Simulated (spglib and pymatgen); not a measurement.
V2O5 in C2/c

Space group C2/c (No. 15); a = 12.051 Å, b = 4.724 Å, c = 5.392 Å, α = γ = 90.00°, β = 103.65°

```csv
atom,site,symmetry,x,y,z
V,8f,1,0.3571,0.2597,0.2527
O,8f,1,0.3900,0.0602,0.5175
O,8f,1,0.2034,0.0702,0.1316
O,4e,2,0.0000,0.1148,0.7500
```

Problem. List all atoms of the conventional cell.

Solution. 28 atoms, in fractional coordinates:

```
atom       x       y       z
----  ------  ------  ------
V     0.1429  0.2403  0.7473
V     0.1429  0.7597  0.2473
V     0.3571  0.2597  0.2527
V     0.3571  0.7403  0.7527
V     0.6429  0.2597  0.2473
V     0.6429  0.7403  0.7473
V     0.8571  0.2403  0.7527
V     0.8571  0.7597  0.2527
O     0.1100  0.4398  0.4825
O     0.1100  0.5602  0.9825
O     0.3900  0.0602  0.5175
O     0.3900  0.9398  0.0175
O     0.6100  0.0602  0.9825
O     0.6100  0.9398  0.4825
O     0.8900  0.4398  0.0175
O     0.8900  0.5602  0.5175
O     0.2034  0.0702  0.1316
O     0.2034  0.9298  0.6316
O     0.2966  0.4298  0.8684
O     0.2966  0.5702  0.3684
O     0.7034  0.4298  0.6316
O     0.7034  0.5702  0.1316
O     0.7966  0.0702  0.3684
O     0.7966  0.9298  0.8684
O     0.0000  0.1148  0.7500
O     0.0000  0.8852  0.2500
O     0.5000  0.3852  0.2500
O     0.5000  0.6148  0.7500
```

The structure is the DFT-relaxed one (GGA, GGA+U or r2SCAN) of Materials Project entry mp-542844. (spglib and pymatgen; tolerance 0.01 Å.)
